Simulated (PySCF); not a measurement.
Gas-phase reaction: H3SiCCH + C2H4 + SiH4 = 2 vinylsilane

Computed with PySCF (xtb for GFN2) and rigid-rotor harmonic-oscillator thermochemistry at 1 bar. † marks an energy on the PBE0/def2-TZVP geometry and frequencies; other levels use their own. CCSD(T) freezes the core. All species are closed-shell singlets. CCSD(T) isn't extrapolated to the basis-set limit.

PBE0/def2-TZVP gives ΔH°(298 K) = -151 kJ.

**Question.** What do CCSD(T)/def2-TZVPP†, GFN2-xTB, LDA/def2-TZVP† give?

**Answer.** CCSD(T)/def2-TZVPP†: -130 kJ; GFN2-xTB: -88 kJ; LDA/def2-TZVP†: -182 kJ. For scale, ΔH°(298 K) is -151 kJ at this level, -140 kJ at ωB97M-V/def2-TZVP†, and runs from -182 to -88 kJ over the 20 levels computed († marks an energy on the PBE0/def2-TZVP geometry).
